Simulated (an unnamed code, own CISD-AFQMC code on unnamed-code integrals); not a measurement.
C2H2S, SMILES `C#CS` (charge 0, multiplicity 1).

Cartesian coordinates (Å):
SMILES: C#CS
```xyz
5

C      1.2407     0.1044    -0.1834
C      0.0833    -0.1928    -0.3270
S     -1.4889    -0.7399    -0.5486
H      2.2605     0.3798    -0.0544
H     -2.0956     0.4486    -0.3741
```
Charge 0, multiplicity 1.

Frozen-core correlation energies in cc-pVTZ at a geometry from PBE0-D3(BJ)/def2-TZVP, on an HF energy of -474.39674 Ha (<S^2> = 0.00). Wave-function levels are from the unnamed code, the walk from an own CISD-AFQMC code on the unnamed code integrals (time step 0.005/Ha, trial state from CCSD amplitudes, largest double 0.06).

| level | correlation energy (mHa) |
|---|---|
| MP2 | -479.0 |
| CCSD | -501.7 |
| CCSD(T) | -528.1 |

### Question
What correlation energy does phaseless AFQMC give, and where does it lie among these levels?

### Answer
-529.4 ± 0.4 mHa (one standard error). AFQMC minus each level: MP2 -50.4 mHa, CCSD -27.7 mHa, CCSD(T) -1.3 mHa.
